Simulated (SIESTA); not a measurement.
SIESTA 5.4.2, DFT, PBE, numerical atomic orbitals DZP, PseudoDojo PBE standard norm-conserving (rewritten from UPF to PSML): Zn3N2, long cell, atoms displaced (from the phase in space group 63, mp-1524551) (N8Zn12), 20 atoms. Basis and mesh were picked for this test and aren't claimed converged.

| Item | Result |
|---|---|
| cell | 3.37, 3.37, 23.78 Å; 90, 90, 120° |
| distance to the nearest atom | 1.87 to 2.14 Å |
| task | md |
| k mesh | 8×8×1 |
| PAO.BasisSize | DZP |
| PAO.EnergyShift | 0.01 Ry |
| MeshCutoff | 300 Ry |
| ElectronicTemperature | 300 K |
| MaxSCFIterations | 200 |
| SCF.Mixer.Method | Pulay |
| SCF.Mixer.History | 6 |
| SCF.DM.Tolerance | 0.0001 |
| Diag.ParallelOverK | true |
| MD.TypeOfRun | Verlet |
| MD.InitialTimeStep | 1 |
| MD.FinalTimeStep | 6 |
| MD.LengthTimeStep | 1 fs |
| MD.InitialTemperature | 0 K |
| SolutionMethod | diagon (default) |
| Diag.Algorithm | Divide-and-Conquer (default) |
| SCF.Mix | Hamiltonian (default) |
| SCF.H.Tolerance | 0.001 eV (default) |
| SCF.Mixer.Variant | stable (default) |
| k-points | 37 |
| basis orbitals | 332 |
| electrons | 280 |
| real-space mesh | 32×32×250 |

One run each.

All on 2 ranks. Base settings, kept where nothing else is said: SCF.Mixer.Weight = 0.25, DM.AllowReuse = true (default), DM.History.Depth = 1 (default). The settings tried:
- DM.History.Depth = 2
- DM.History.Depth = 3
- DM.AllowReuse = false
- DM.History.Depth = 0
- SCF.Mixer.Weight = 0.4
- DM.History.Depth = 4
- the base settings

**Question.** Predict which of these converge in the fewest SCF iterations (all steps, the first included).

**Answer.** Fewest SCF iterations (all steps, the first included): DM.History.Depth = 2 (37); DM.History.Depth = 4 (37); DM.History.Depth = 3 (37). Most among those that reach the base run's result: DM.AllowReuse = false (88). All converged.

| setting | SCF iterations (all steps, the first included) | end |
|---|---|---|
| DM.History.Depth = 2 | 37 | converged |
| DM.History.Depth = 4 | 37 | converged |
| DM.History.Depth = 3 | 37 | converged |
| the base settings | 47 | converged |
| DM.History.Depth = 0 | 47 | converged |
| SCF.Mixer.Weight = 0.4 | 54 | converged |
| DM.AllowReuse = false | 88 | converged |
